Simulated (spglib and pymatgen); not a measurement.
Space group C2/m (No. 12); a = 17.694 Å, b = 4.641 Å, c = 9.574 Å, α = γ = 90.00°, β = 111.44°

```csv
atom,site,symmetry,x,y,z
Cs,4i,m,0.1368,0.0000,0.0484
Ag,4i,m,0.4149,0.0000,0.3825
Ag,4i,m,0.0606,0.0000,0.4117
Ag,4i,m,0.3090,0.0000,0.5456
Te,4i,m,0.1966,0.0000,0.6861
Te,4i,m,0.0228,0.5000,0.2343
```

Describe the stacking of atomic layers parallel to (110) and the surface mesh of an ideal cut.

Surface mesh 9.146 Å × 9.574 Å, angle 110.7°, area 81.91 Å². The stacking repeats (up to a lateral shift) every 4.467 Å. Layers (atoms within 0.1 Å grouped), per mesh:

```json
[
 {"layer": "1", "height (Å)": "0.00", "atoms": "Ag", "gap to next (Å)": "0.34"},
 {"layer": "2", "height (Å)": "0.34", "atoms": "Cs", "gap to next (Å)": "0.27"},
 {"layer": "3", "height (Å)": "0.61", "atoms": "Te", "gap to next (Å)": "0.50"},
 {"layer": "4", "height (Å)": "1.11", "atoms": "Ag", "gap to next (Å)": "0.47"},
 {"layer": "5", "height (Å)": "1.58", "atoms": "Ag", "gap to next (Å)": "0.28"},
 {"layer": "6", "height (Å)": "1.86", "atoms": "Te", "gap to next (Å)": "0.20"},
 {"layer": "7", "height (Å)": "2.06", "atoms": "Te", "gap to next (Å)": "0.28"},
 {"layer": "8", "height (Å)": "2.34", "atoms": "Ag", "gap to next (Å)": "0.47"},
 {"layer": "9", "height (Å)": "2.82", "atoms": "Ag", "gap to next (Å)": "0.50"},
 {"layer": "10", "height (Å)": "3.32", "atoms": "Te", "gap to next (Å)": "0.27"},
 {"layer": "11", "height (Å)": "3.59", "atoms": "Cs", "gap to next (Å)": "0.34"},
 {"layer": "12", "height (Å)": "3.93", "atoms": "Ag", "gap to next (Å)": "0.54"}
]
```

Structure: Materials Project mp-1213692, relaxed with DFT. Analysis: spglib and pymatgen, 0.01 Å.
